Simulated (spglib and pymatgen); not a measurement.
## YSb(PbO3)2 structure problem

```
CELL_PARAMETERS angstrom
      5.17612    -2.96846     0.00000
      5.17612     2.96846     0.00000
     -3.33219     0.00000     9.75836
ATOMIC_POSITIONS crystal
  Y  0.74751 0.25249 0.75000
  Y  0.25249 0.74751 0.25000
  Sb 0.00000 0.50000 0.50000
  Sb 0.50000 0.00000 0.00000
  Pb 0.34620 0.91880 0.62730
  Pb 0.65380 0.08120 0.37270
  Pb 0.08120 0.65380 0.87270
  Pb 0.91880 0.34620 0.12730
  O  0.89444 0.30942 0.58706
  O  0.10556 0.69058 0.41294
  O  0.69058 0.10556 0.91294
  O  0.30942 0.89444 0.08706
  O  0.11031 0.18363 0.35043
  O  0.88969 0.81637 0.64957
  O  0.81637 0.88969 0.14957
  O  0.18363 0.11031 0.85043
  O  0.32934 0.35920 0.11576
  O  0.67066 0.64080 0.88424
  O  0.64080 0.67066 0.38424
  O  0.35920 0.32934 0.61576
```

**Question.** Give it as an XYZ file.

**Answer.** 
```xyz
20
Lattice="5.1761 -2.9685 0.0000 5.1761 2.9685 0.0000 -3.3322 0.0000 9.7584" Properties=species:S:1:pos:R:3 pbc="T T T"
Y      2.6770    -1.4694     7.3188
Y      4.3431     1.4694     2.4396
Sb     0.9220     1.4842     4.8792
Sb     2.5881    -1.4842     0.0000
Pb     4.4575     1.6997     6.1214
Pb     2.5625    -1.6997     3.6369
Pb     0.8964     1.6997     8.5161
Pb     6.1236    -1.6997     1.2422
O      4.2751    -1.7366     5.7287
O      2.7449     1.7366     4.0296
O      1.0788    -1.7366     8.9088
O      5.9412     1.7366     0.8496
O      0.3538     0.2176     3.4196
O      6.6663    -0.2176     6.3387
O      8.3324     0.2176     1.4596
O     -1.3123    -0.2176     8.2988
O      3.1782     0.0886     1.1296
O      3.8418    -0.0886     8.6287
O      5.5079     0.0886     3.7496
O      1.5121    -0.0886     6.0088
```

Coordinates from mp-1105409 of the Materials Project (computed, not measured). By spglib and pymatgen, symprec 0.01 Å.
